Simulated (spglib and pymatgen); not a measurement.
# Pr$_{3}$AsS$_{5}$Cl$_{2}$ in Cc

Space group Cc (No. 9); a = 22.1958 Å, b = 6.9889 Å, c = 7.1140 Å, α = γ = 90.00°, β = 98.82°

```tsv
atom	site	symmetry	x	y	z
Pr	4a	1	0.0004	0.7070	0.0011
Pr	4a	1	0.1472	0.7096	0.4847
Pr	4a	1	0.3472	0.2017	0.3484
As	4a	1	0.3012	0.6913	0.2928
S	4a	1	0.0766	0.4448	0.2458
S	4a	1	0.4204	0.0577	0.6793
S	4a	1	0.2335	0.4468	0.3223
S	4a	1	0.2659	0.0811	0.9825
S	4a	1	0.3782	0.4253	0.0177
Cl	4a	1	0.1321	0.1011	0.6195
Cl	4a	1	0.0079	0.1096	0.8678
```

Question: List all atoms of the conventional cell.

Answer: 44 atoms, in fractional coordinates:

| atom | x | y | z |
|---|---|---|---|
| Pr | 0.0004 | 0.2930 | 0.5011 |
| Pr | 0.0004 | 0.7070 | 0.0011 |
| Pr | 0.5004 | 0.2070 | 0.0011 |
| Pr | 0.5004 | 0.7930 | 0.5011 |
| Pr | 0.1472 | 0.2904 | 0.9847 |
| Pr | 0.1472 | 0.7096 | 0.4847 |
| Pr | 0.6472 | 0.2096 | 0.4847 |
| Pr | 0.6472 | 0.7904 | 0.9847 |
| Pr | 0.3472 | 0.2017 | 0.3484 |
| Pr | 0.3472 | 0.7983 | 0.8484 |
| Pr | 0.8472 | 0.2983 | 0.8484 |
| Pr | 0.8472 | 0.7017 | 0.3484 |
| As | 0.3012 | 0.3087 | 0.7928 |
| As | 0.3012 | 0.6913 | 0.2928 |
| As | 0.8012 | 0.1913 | 0.2928 |
| As | 0.8012 | 0.8087 | 0.7928 |
| S | 0.0766 | 0.4448 | 0.2458 |
| S | 0.0766 | 0.5552 | 0.7458 |
| S | 0.5766 | 0.0552 | 0.7458 |
| S | 0.5766 | 0.9448 | 0.2458 |
| S | 0.4204 | 0.0577 | 0.6793 |
| S | 0.4204 | 0.9423 | 0.1793 |
| S | 0.9204 | 0.4423 | 0.1793 |
| S | 0.9204 | 0.5577 | 0.6793 |
| S | 0.2335 | 0.4468 | 0.3223 |
| S | 0.2335 | 0.5532 | 0.8223 |
| S | 0.7335 | 0.0532 | 0.8223 |
| S | 0.7335 | 0.9468 | 0.3223 |
| S | 0.2659 | 0.0811 | 0.9825 |
| S | 0.2659 | 0.9189 | 0.4825 |
| S | 0.7659 | 0.4189 | 0.4825 |
| S | 0.7659 | 0.5811 | 0.9825 |
| S | 0.3782 | 0.4253 | 0.0177 |
| S | 0.3782 | 0.5747 | 0.5177 |
| S | 0.8782 | 0.0747 | 0.5177 |
| S | 0.8782 | 0.9253 | 0.0177 |
| Cl | 0.1321 | 0.1011 | 0.6195 |
| Cl | 0.1321 | 0.8989 | 0.1195 |
| Cl | 0.6321 | 0.3989 | 0.1195 |
| Cl | 0.6321 | 0.6011 | 0.6195 |
| Cl | 0.0079 | 0.1096 | 0.8678 |
| Cl | 0.0079 | 0.8904 | 0.3678 |
| Cl | 0.5079 | 0.3904 | 0.3678 |
| Cl | 0.5079 | 0.6096 | 0.8678 |

Structure: Materials Project mp-1190453, relaxed with DFT. (spglib and pymatgen; tolerance 0.01 Å.)
